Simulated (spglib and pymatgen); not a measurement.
Space group P4₂/nbc, origin choice 1 (No. 133); a = b = 10.107 Å, c = 5.002 Å, α = β = γ = 90.00°

```tsv
atom	site	symmetry	x	y	z
Ta	8j	..2	0.0922	0.4078	0.0000
Ta	8h	.2.	0.1466	0.0000	0.2500
Ta	8j	..2	0.2986	0.2014	0.0000
P	8i	.2.	0.0000	0.2073	0.2500
```

Primitive lattice vectors (Å):
```
10.1067   0.0000   0.0000
 0.0000  10.1067   0.0000
 0.0000   0.0000   5.0019
```

Question: Compute the reciprocal basis b1, b2, b3 (a_i·b_j = 2π δ_ij).

Answer: rows in 1/Å:
```
0.6217  0.0000  0.0000
0.0000  0.6217  0.0000
0.0000  0.0000  1.2561
```

Zone volume 0.4855 Å⁻³.

Question: How many irreducible k-points remain of a Γ-centred 6×6×10 mesh, with time reversal?

Answer: 60 of 360.

Coordinates from mp-567846 of the Materials Project (computed, not measured). (spglib and pymatgen; tolerance 0.01 Å.)
